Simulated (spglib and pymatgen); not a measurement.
LaGe$_{2}$Rh in Cmcm

Space group Cmcm (No. 63); a = 4.406 Å, b = 17.278 Å, c = 4.349 Å, α = 90.00°, β = 90.00°, γ = 90.00°

| atom | site | symmetry | x | y | z |
|---|---|---|---|---|---|
| La | 4c | m2m | 0.0000 | 0.1090 | 0.2500 |
| Ge | 4c | m2m | 0.0000 | 0.4585 | 0.2500 |
| Ge | 4c | m2m | 0.0000 | 0.2501 | 0.7500 |
| Rh | 4c | m2m | 0.0000 | 0.3190 | 0.2500 |

Q: Expand the sites to the full conventional cell.

A: 16 atoms, in fractional coordinates:

```json
[
 {"atom": "La", "x": "0.0000", "y": "0.1090", "z": "0.2500"},
 {"atom": "La", "x": "0.0000", "y": "0.8910", "z": "0.7500"},
 {"atom": "La", "x": "0.5000", "y": "0.3910", "z": "0.7500"},
 {"atom": "La", "x": "0.5000", "y": "0.6090", "z": "0.2500"},
 {"atom": "Ge", "x": "0.0000", "y": "0.4585", "z": "0.2500"},
 {"atom": "Ge", "x": "0.0000", "y": "0.5415", "z": "0.7500"},
 {"atom": "Ge", "x": "0.5000", "y": "0.0415", "z": "0.7500"},
 {"atom": "Ge", "x": "0.5000", "y": "0.9585", "z": "0.2500"},
 {"atom": "Ge", "x": "0.0000", "y": "0.2501", "z": "0.7500"},
 {"atom": "Ge", "x": "0.0000", "y": "0.7499", "z": "0.2500"},
 {"atom": "Ge", "x": "0.5000", "y": "0.2499", "z": "0.2500"},
 {"atom": "Ge", "x": "0.5000", "y": "0.7501", "z": "0.7500"},
 {"atom": "Rh", "x": "0.0000", "y": "0.3190", "z": "0.2500"},
 {"atom": "Rh", "x": "0.0000", "y": "0.6810", "z": "0.7500"},
 {"atom": "Rh", "x": "0.5000", "y": "0.1810", "z": "0.7500"},
 {"atom": "Rh", "x": "0.5000", "y": "0.8190", "z": "0.2500"}
]
```

Coordinates from mp-1079894 of the Materials Project (computed, not measured). Worked out with spglib and pymatgen to 0.01 Å.
